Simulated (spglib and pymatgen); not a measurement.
## Ho2CoGe2 structure problem

An unreduced description of a crystal follows.

```cif
data_Co2Ge4Ho4
_chemical_formula_sum 'Co2 Ge4 Ho4'
_space_group_name_H-M_alt 'P 1'
_space_group_IT_number 1
_cell_length_a 5.56954
_cell_length_b 10.09791
_cell_length_c 17.45968
_cell_angle_alpha 148.287
_cell_angle_beta 142.774
_cell_angle_gamma 64.731
loop_
_space_group_symop_operation_xyz
  'x, y, z'
loop_
_atom_site_label
_atom_site_type_symbol
_atom_site_fract_x
_atom_site_fract_y
_atom_site_fract_z
_atom_site_occupancy
Co1 Co 0.03146 0.36587 0.48969 1
Co2 Co 0.03146 0.50257 0.94245 1
Ge1 Ge 0.03146 0.82630 0.72982 1
Ge2 Ge 0.03146 0.65400 0.87509 1
Ge3 Ge 0.03146 0.04214 0.70232 1
Ge4 Ge 0.03146 0.21444 0.55705 1
Ho1 Ho 0.03146 0.77601 0.22371 1
Ho2 Ho 0.03146 0.09243 0.20843 1
Ho3 Ho 0.03146 0.74048 0.40565 1
Ho4 Ho 0.03146 0.12796 0.02649 1
```

Problem. What is the symmetry of this crystal? Give space group, standard cell and sites.

Solution. Monoclinic, point group 2/m, Pearson symbol mS20; the primitive cell holds 10 atoms. Sites, in one of the equivalent choices of origin:

Space group C2/m (No. 12); a = 10.337 Å, b = 4.151 Å, c = 10.098 Å, α = γ = 90.00°, β = 117.39°

```json
[
 {"atom": "Ho", "site": "4i", "symmetry": "m", "x": "0.1896", "y": "0.0000", "z": "0.1167"},
 {"atom": "Ho", "site": "4i", "symmetry": "m", "x": "0.0076", "y": "0.0000", "z": "0.3341"},
 {"atom": "Co", "site": "4i", "symmetry": "m", "x": "0.2736", "y": "0.0000", "z": "0.6580"},
 {"atom": "Ge", "site": "4i", "symmetry": "m", "x": "0.4863", "y": "0.0000", "z": "0.1217"},
 {"atom": "Ge", "site": "4i", "symmetry": "m", "x": "0.3410", "y": "0.0000", "z": "0.4392"}
]
```

Structure: Materials Project mp-1080818, relaxed with DFT. By spglib and pymatgen, symprec 0.01 Å.
